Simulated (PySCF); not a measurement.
Gas-phase reaction: CH3SiH3 + C3H6 (cyclic) ⇌ Si(CH3)4

Computed with PySCF (xtb for GFN2) and rigid-rotor harmonic-oscillator thermochemistry at 1 bar. † marks an energy on the PBE0/def2-TZVP geometry and frequencies; other levels use their own. MP2 freezes the core. 6-31G* has spherical d functions here. All species are closed-shell singlets. B3LYP is the form with VWN-RPA correlation. MP2 isn't extrapolated to the basis-set limit.

MP2/def2-TZVPP† gives ΔH°(298 K) = -241 kJ.

Question: What do B3LYP/6-31G*, GFN2-xTB, M06-2X/def2-TZVP† give?

Answer: B3LYP/6-31G*: -208 kJ; GFN2-xTB: -29 kJ; M06-2X/def2-TZVP†: -229 kJ. For scale, ΔH°(298 K) is -241 kJ at this level, -240 kJ at ωB97M-V/def2-TZVP†, and runs from -246 to -29 kJ over the 18 levels computed.
